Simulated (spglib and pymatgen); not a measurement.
```
CELL_PARAMETERS angstrom
      6.20826     0.00000     0.00000
     -2.90165     5.49398     0.00000
     -3.08534    -1.66601     6.32087
ATOMIC_POSITIONS crystal
  Zr 0.85743 0.14298 0.00005
  Zr 0.14257 0.85702 0.99995
  Cl 0.34791 0.07470 0.77592
  Cl 0.65209 0.92530 0.22408
  Cl 0.66675 0.75647 0.73427
  Cl 0.33325 0.24353 0.26573
  Cl 0.00019 0.42332 0.77624
  Cl 0.99981 0.57668 0.22376
```

Problem. Give the reciprocal lattice vectors (with 2π) and the volume of the Brillouin zone.

Solution. rows in 1/Å:
```
1.0121  0.5345  0.6349
0.0000  1.1436  0.3014
0.0000  0.0000  0.9940
```

Zone volume 1.151 Å⁻³.

Problem. How many irreducible k-points remain of a Γ-centred 5×4×4 mesh, with time reversal?

Solution. 42 of 80.

Structure: Materials Project mp-1100795, relaxed with DFT. Analysis: spglib and pymatgen, 0.01 Å.
